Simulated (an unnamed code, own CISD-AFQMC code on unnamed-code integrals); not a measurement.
H4AlSi, SMILES `[AlH-][SiH3]` (excited triplet) (charge -1, multiplicity 3). This triplet is an excited state, 0.61 eV above the relaxed singlet at the level frozen-core CCSD(T)/aug-cc-pVTZ // B3LYP-D3(BJ)/def2-TZVPD (unnamed code).

Z-matrix (Å, degrees):
```
Si
H 1 1.5038
H 1 1.5127 2 102.29
H 1 1.5127 2 102.27 3 103.97
Al 1 2.4559 2 111.28 4 128.03
H 5 1.6231 1 119.80 2 179.84
```
Charge -1, spin multiplicity 3.

Frozen-core energies in aug-cc-pVDZ from the unnamed code at a geometry from B3LYP-D3(BJ)/def2-TZVPD; the HF reference has <S^2> = 2.01 and the T1 diagnostic is 0.019.

```tsv
level	energy (Ha)
HF	-533.14313
MP2	-533.31764
CCSD	-533.36137
CCSD(T)	-533.36804
```

Problem. Estimate the energies of CCSDT, phaseless AFQMC, CISD trial (own CISD-AFQMC code on the unnamed code integrals; ±0.16 mHa) and CCSDT(Q), and give each level's difference from CCSDT(Q).

Solution. 
```csv
level,energy (Ha),difference from CCSDT(Q) (mHa)
MP2,-533.31764,52.19
CCSD,-533.36137,8.46
CCSD(T),-533.36804,1.80
CCSDT,-533.36953,0.30
"phaseless AFQMC, CISD trial (own CISD-AFQMC code on the unnamed code integrals; ±0.16 mHa)",-533.36953,0.30
CCSDT(Q),-533.36984,0.00
```
